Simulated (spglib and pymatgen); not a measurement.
# SnP in I4mm

Space group I4mm (No. 107); a = b = 3.8407 Å, c = 6.0701 Å, α = β = γ = 90.00°

```
atom  site  symmetry       x       y       z
----  ----  --------  ------  ------  ------
Sn      2a       4mm  0.0000  0.0000  0.0006
P       2a       4mm  0.0000  0.0000  0.5714
```

Question: Describe the stacking of atomic layers parallel to (001) and the surface mesh of an ideal cut.

Answer: Surface mesh 3.841 Å × 3.841 Å, angle 90.0°, area 14.75 Å². The stacking repeats (up to a lateral shift) every 3.035 Å. Layers (atoms within 0.1 Å grouped), per mesh:

| layer | height (Å) | atoms | gap to next (Å) |
|---|---|---|---|
| 1 | 0.00 | Sn | 0.43 |
| 2 | 0.43 | P | 2.61 |

Coordinates from mp-7526 of the Materials Project (computed, not measured). Worked out with spglib and pymatgen to 0.01 Å.
